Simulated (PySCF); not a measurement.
Ligand exchange on a metal centre used in film growth or etching (Zr F-OH). Gas-phase values, no solvent. One relaxed conformer stands for each flexible species; it need not be the lowest.

The HOMO from two functionals at the same geometries (r2SCAN-D4/def2-SVP), both in PySCF: PBE-D3(BJ)/def2-TZVP and B3LYP-D3(BJ)/def2-TZVP. B3LYP has the VWN-RPA correlation part, as in Gaussian. 

```
species                                  PBE-D3(BJ)/def2-TZVP (eV)
---------------------------------------  -------------------------
0 of 4 F replaced by OH                                     -10.15
1 of 4 F replaced by OH ([Zr(F)3(OH)])                       -8.49
2 of 4 F replaced by OH ([Zr(F)2(OH)2])                      -7.84
3 of 4 F replaced by OH ([Zr(F)(OH)3])                       -7.21
4 of 4 F replaced by OH                                      -6.78
```

### Question
What does B3LYP-D3(BJ)/def2-TZVP give for each?

### Answer

- 0 of 4 F replaced by OH: -11.91
- 1 of 4 F replaced by OH ([Zr(F)3(OH)]): -9.98
- 2 of 4 F replaced by OH ([Zr(F)2(OH)2]): -9.30
- 3 of 4 F replaced by OH ([Zr(F)(OH)3]): -8.64
- 4 of 4 F replaced by OH: -8.19
Over these rows, drawn at random from the members with no instability flagged (it was tested for open shells, ions and some series alone), PBE minus B3LYP-D3(BJ): mean +1.51 eV, from +1.41 eV to +1.76 eV.
